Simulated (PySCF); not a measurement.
Gas-phase reaction: ZrCl4 + H + OH ⇌ ZrCl4.H2O

Computed with PySCF and rigid-rotor harmonic-oscillator thermochemistry at 1 bar. † marks an energy on the PBE0/def2-TZVP geometry and frequencies; other levels use their own. MP2 and CCSD(T) freeze the core. Open shells (unrestricted): H (multiplicity 2), OH (multiplicity 2); the rest are closed-shell singlets. Spin-orbit splitting is ignored; it lowers the true energy and changes the entropy of OH. B3LYP is the form with VWN-RPA correlation. Zr: scalar-relativistic def2 core potential, no spin-orbit coupling. Adducts (ZrCl4.H2O) have no counterpoise correction, and HF, PBE, BLYP, B3LYP and PBE0 lack dispersion. ZrCl4.H2O: computed as isolated molecules; such fragments, hydroxides, amides, oligomers or adducts are transient or little studied in the gas. MP2 isn't extrapolated to the basis-set limit. CCSD(T) isn't extrapolated to the basis-set limit.

```csv
level,"ΔH°(298 K), kJ"
B3LYP/def2-TZVP†,(withheld)
BLYP/def2-TZVP†,-515
CCSD(T)/def2-SVP†,(withheld)
HF/def2-TZVP†,-381
MP2/def2-SVP†,-554
PBE/def2-SVP,(withheld)
PBE0/def2-QZVP†,-530
PBE0/def2-SVP†,(withheld)
r2SCAN/def2-TZVP†,-536
LDA/def2-TZVP†,-645
ωB97X-V/def2-TZVP†,-546
```

Task: Fill in the missing entries.

Result: 
- B3LYP/def2-TZVP†, ΔH°(298 K), kJ: -524
- CCSD(T)/def2-SVP†, ΔH°(298 K), kJ: -541
- PBE/def2-SVP, ΔH°(298 K), kJ: -563
- PBE0/def2-SVP†, ΔH°(298 K), kJ: -552
